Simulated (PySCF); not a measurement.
Gas-phase reaction: 2 Si₃O₃ + 3 SiH₂(NH₂)₂ ⇌ 3 c-Si₃H₆ + 6 NO

Method: PySCF energies plus ideal-gas RRHO corrections (1 bar). † marks an energy on the PBE0/def2-TZVP geometry and frequencies; other levels use their own. CCSD(T) freezes the core. 6-31G* has spherical d functions here. Open shells (unrestricted): NO (multiplicity 2, electronic degeneracy 4); the rest are closed-shell singlets. Spin-orbit splitting is ignored; it lowers the true energy and changes the entropy of NO. B3LYP is the form with VWN-RPA correlation. No R ln 2 is added for the mirror-image form of SiH₂(NH₂)₂. Si₃O₃, SiH₂(NH₂)₂, c-Si₃H₆: computed as isolated molecules; such fragments, hydroxides, amides, oligomers or adducts are transient or little studied in the gas. CCSD(T) isn't extrapolated to the basis-set limit; its ΔH°(298 K) is 2775.2 kJ in def2-SVP and 3195.7 kJ in def2-TZVPP. The harmonic model lacks anharmonicity and excited electronic states, which grow with temperature; levels with a mode under 35 cm⁻¹ are left out. Internal rotation in SiH₂(NH₂)₂ is treated as a harmonic vibration of one conformer, which makes the entropy rough. Soft modes under 120 cm⁻¹ make the harmonic entropy rough for Si₃O₃.

```tsv
level	ΔE electronic, kJ	ΔH°(298 K), kJ	ΔS°(298 K), J/K	ΔG°(1600 K), kJ
B3LYP/6-31G*	3010	2873	656	1812
BLYP/def2-TZVP†	3163	3024	659	1958
CCSD(T)/def2-TZVPP†	3335	3196	659	2130
HF/6-31G*	2860	2718	651	1668
PBE/def2-SVP	2852	2720	661	1653
PBE0/def2-SVP†	2934	2795	659	1730
r2SCAN/def2-TZVP†	3214	3075	659	2010
LDA/def2-TZVP†	3532	3393	659	2327
ωB97M-V/def2-TZVP†	3466	3327	659	2261
ωB97X-V/def2-TZVP†	3228	3089	659	2024
```
ΔH° is lowest at HF/6-31G* and highest at LDA/def2-TZVP†. No reference value is set beside these.
